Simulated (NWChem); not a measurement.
Species: CH4ClFOSi; SMILES Cl[Si@H](OC)F

```xyz
9

C     -0.9206     2.0492    -0.4789
O     -0.1257     1.4445     0.5332
Si     0.5225    -0.0698     0.4927
F      1.7240    -0.1648    -0.6047
Cl    -0.9050    -1.4494    -0.0912
H     -1.7105     1.3576    -0.8450
H     -0.2977     2.3657    -1.3432
H     -1.4070     2.9464    -0.0477
H      1.0612    -0.3690     1.8402
```
Atoms are numbered in this order, from 1.

All runs: NWChem. Pople sets run with spherical d functions. All runs use the structure optimised with PBE-D3(BJ)/def2-SVP. Level: B3LYP/6-31G* with SMD (1 M gas to 1 M solution), gas-phase geometry. Reactions with the solvent are ignored.

Problem. Among these, which solvent gives the lowest value of “dipole in solution (D)”?
A. 1,4-dioxane
B. water
C. cyclohexanone
D. tetrahydrofuran

Solution. A, 1,4-dioxane. Values: 1,4-dioxane 1.64; water 1.72; tetrahydrofuran 1.74; cyclohexanone 1.76
